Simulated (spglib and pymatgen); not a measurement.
**GdIn2Ni9 in P4/mbm**

```cif
data_Gd2In4Ni18
_chemical_formula_sum 'Gd2 In4 Ni18'
_space_group_name_H-M_alt 'P4/mbm'
_space_group_IT_number 127
_space_group_name_Hall '-P 4 2ab'
_cell_length_a 8.16437
_cell_length_b 8.16437
_cell_length_c 4.82905
_cell_angle_alpha 90.000
_cell_angle_beta 90.000
_cell_angle_gamma 90.000
loop_
_atom_site_label
_atom_site_type_symbol
_atom_site_symmetry_multiplicity
_atom_site_Wyckoff_symbol
_atom_site_fract_x
_atom_site_fract_y
_atom_site_fract_z
_atom_site_occupancy
Gd1 Gd 2 a 0.00000 0.00000 0.00000 1
In1 In 4 g 0.12442 0.37558 0.00000 1
Ni1 Ni 2 c 0.00000 0.50000 0.50000 1
Ni2 Ni 8 j 0.06467 0.20707 0.50000 1
Ni3 Ni 8 k 0.32350 0.17650 0.25261 1
```

Q: Decompose the zone-centre vibrations into irreducible representations and say which are IR or Raman active.

A: Point group 4/mmm, 24 atoms in the primitive cell, 72 modes. Γ = 5A1g + 4A2g + 4B1g + 5B2g + 6Eg + 3A1u + 6A2u + 5B1u + 2B2u + 13Eu. Acoustic: A2u + Eu. IR active: 5A2u + 12Eu. Raman active: 5A1g + 4B1g + 5B2g + 6Eg. Silent: 4A2g + 3A1u + 5B1u + 2B2u. (Labels as in phonopy's character tables, standard setting.)

The structure is the DFT-relaxed one (GGA, GGA+U or r2SCAN) of Materials Project entry mp-1191355. (spglib and pymatgen; tolerance 0.01 Å.)
